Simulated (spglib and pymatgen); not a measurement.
```
CELL_PARAMETERS angstrom
     -1.89413     1.89413     5.17095
      1.89413    -1.89413     5.17095
      1.89413     1.89413    -5.17095
ATOMIC_POSITIONS crystal
  Er 0.00000 0.00000 0.00000
  B  0.35562 0.35562 0.00000
  B  0.64438 0.64438 0.00000
  Rh 0.25000 0.75000 0.50000
  Rh 0.75000 0.25000 0.50000
  C  0.50000 0.50000 0.00000
```

Give it as an XYZ file.


```xyz
6
Lattice="-1.8941 1.8941 5.1710 1.8941 -1.8941 5.1710 1.8941 1.8941 -5.1710" Properties=species:S:1:pos:R:3 pbc="T T T"
Er     0.0000     0.0000     0.0000
B      0.0000     0.0000     3.6778
B      0.0000     0.0000     6.6641
Rh     1.8941     0.0000     2.5855
Rh     0.0000     1.8941     2.5855
C      0.0000     0.0000     5.1710
```

Coordinates from mp-6982 of the Materials Project (computed, not measured). (spglib and pymatgen; tolerance 0.01 Å.)
